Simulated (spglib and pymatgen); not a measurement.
CsAsH$_{2}$O$_{4}$ structure problem

Space group Fdd2 (No. 43); a = 11.259 Å, b = 11.711 Å, c = 7.997 Å, α = β = γ = 90.00°

```csv
atom,site,symmetry,x,y,z
Cs,8a,..2,0.0000,0.0000,0.7412
H,16b,1,0.0681,0.2082,0.3723
As,8a,..2,0.0000,0.0000,0.2567
O,16b,1,0.1212,0.0269,0.1212
O,16b,1,0.2228,0.1299,0.6203
```

Question: List the strongest reflections for Fe Kα radiation (λ = 1.93735 Å).

Answer: Simulated powder pattern, Fe Kα, λ = 1.93735 Å (kinematic, ideal powder, no thermal factors, no anomalous dispersion; the 30 strongest lines at most, above 1 %, up to 2θ = 90°):

```csv
2θ (°),I/Imax (%),hkl
19.58,2.0,(111)
27.62,100,(220)
33.62,3.0,(131)
34.12,59,(022)
34.54,4.4,(311)
34.57,57,(202)
38.64,20,(040)
40.26,17,(400)
44.42,6.5,(331)
44.98,4.8,(113)
52.14,2.3,(151)
52.81,35,(242)
53.28,1.5,(133)
53.77,33,(422)
53.91,2.5,(313)
54.06,2.5,(511)
57.03,8.1,(440)
57.96,3.0,(004)
63.38,9.7,(260)
65.38,18,(224)
65.65,9.0,(620)
67.05,8.6,(062)
69.53,7.8,(602)
71.85,7.2,(044)
72.92,7.0,(404)
81.19,10,(462)
82.49,10,(642)
82.87,3.3,(080)
85.72,13,(444)
86.98,3.0,(800)
```

The structure is the DFT-relaxed one (GGA, GGA+U or r2SCAN) of Materials Project entry mp-1185571. Analysis: spglib and pymatgen, 0.01 Å.
